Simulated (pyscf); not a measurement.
Thermochemistry of product channels of `[Na]` [doublet] + `[ClH]` on the doublet surface, in eV, from CCSD(T)/def2-TZVPP + ΔMP2(QZVPP) energies (ideal gas, 1 atm, RRHO with modes under 100 cm⁻¹ raised to 100, one conformer, R ln 2 for chiral ones without a mode under 150 cm⁻¹). Single points on ωB97X-D3(BJ)/def2-SVP structures (PySCF, gas phase). MP2 and CC: frozen core, UHF for open shells. ΔMP2 is the change of the MP2 total energy from the triple- to the quadruple-zeta basis.

```json
[
 {"products": "`[Na][Cl]` + `[H]` [doublet]", "ΔE": "…", "ΔH(298 K)": "+0.28", "ΔG(298 K)": "+0.27", "ΔG(900 K)": "+0.22"},
 {"products": "`[NaH]` + `[Cl]` [doublet]", "ΔE": "…", "ΔH(298 K)": "+2.53", "ΔG(298 K)": "+2.51", "ΔG(900 K)": "+2.45"}
]
```

Problem. Fill in the missing entries.

Solution. 
- `[Na][Cl]` + `[H]` [doublet], ΔE: +0.43
- `[NaH]` + `[Cl]` [doublet], ΔE: +2.64

These are energies of the channels, which say nothing of barriers. The CCSD(T) − MP2 part came from the unnamed code, without density fitting, on the same reference. The frozen core leaves the outer d or s,p core shells of the metals and heavy elements correlated in the MP2 and CC values, and def2-TZVPP describes them poorly, which can shift differences by a few kcal/mol. Left out: orbital degeneracy and the spin-orbit lowering of Cl.
